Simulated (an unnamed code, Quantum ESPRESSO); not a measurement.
# GaAs1-xSbx: cell size against composition

Does the cell follow a straight line between the end members?

Calculated with the unnamed code, PBEsol, PAW files of the set soft_1, cutoff 600 eV, Fermi–Dirac smearing 0.02 eV, k-mesh 4×4×4, no spin polarisation, no spin-orbit coupling.

Each composition is one ordered cell of the zinc blende structure with 8 sites to fill (x is the share of Sb on the As sites), chosen so that its near-neighbour pairs are as close to random as the cell allows, with cell and atoms relaxed. The cell at x = 0.125: a = 8.0881 Å, b = 8.0881 Å, c = 8.0881 Å, α = 60.00°, β = 60.00°, γ = 60.00°.

```
    x    formula  space group  volume for each atom (Å³)
    0       GaAs        F-43m                     22.654
0.125   Ga8SbAs7        F-43m                     23.383
 0.25   Ga4SbAs3         Amm2                     24.125
  0.5    Ga2SbAs         Ima2                     25.572
0.625  Ga8Sb5As3          R3m                     26.320
 0.75   Ga4Sb3As         Amm2                     27.049
0.875   Ga8Sb7As        F-43m                     27.787
    1       GaSb        F-43m                     28.542
```

**Question.** Fit the trend and give the value at x = 0.375, a row left out above.

The law is y = (1 − x) y0 + x y1 − b x(1 − x). With w = x(1 − x) and δ the distance of each inner row from the straight line, b = −Σδw/Σw².

| x | w | δ |
| --- | --- | --- |
| 0.125 | 0.1094 | −0.007 |
| 0.25 | 0.1875 | −0.001 |
| 0.5 | 0.2500 | −0.026 |
| 0.625 | 0.2344 | −0.014 |
| 0.75 | 0.1875 | −0.021 |
| 0.875 | 0.1094 | −0.019 |

Σδw = −0.01675 and Σw² = 0.2117, so b = 0.079 Å³. At x = 0.375 the law gives 24.843 Å³. The run itself gives 24.858 Å³, so the estimate misses by 0.015 Å³; the fitted rows themselves lie up to 0.014 Å³ off the law.

At x = 0.5 the bowing term is 0.08 % of the value there, against 26.0 % between the ends, so the straight line holds well.

One small ordered cell stands for each composition, so a random alloy may differ.

The same fit over all rows at other levels or in other programs gives b = 0.079 Å³ with PBEsol (Quantum ESPRESSO, GBRV).

Wall times in the study that this comes from, which may hold more runs than are used here (PBEsol, 16 atoms, k-mesh 4×4×4), on shared hosts:

| program | run | formula | cutoff | hardware | runs | wall time |
| --- | --- | --- | --- | --- | --- | --- |
| unnamed code | cell relaxation and bands | various | 600 eV | 4 threads of Arm Neoverse V1 | 4 | 2.1 to 7.9 min each |
| unnamed code | cell relaxation | Ga8Sb3As5 | 600 eV | 4 threads of Arm Neoverse V1 | 1 | 3.1 min |
| unnamed code | cell relaxation | Ga8Sb5As3; GaSb | 600 eV | 4 threads of Arm Neoverse V2 | 2 | 71 s to 3.4 min each |
| unnamed code | cell relaxation and bands | Ga4Sb3As | 600 eV | 4 threads of Arm Neoverse N1 | 1 | 16 min |
| unnamed code | cell relaxation | Ga8Sb7As | 600 eV | 4 threads of Intel Xeon at 2.60GHz (Ice Lake) | 1 | 73 s |

[Logs are printed without paths, hosts, clocks, repeated set-up lines and the standing remarks that a program may print on its own settings, such as how far it seeks lower states.]

[This study's Quantum ESPRESSO runs used version 7.5.]
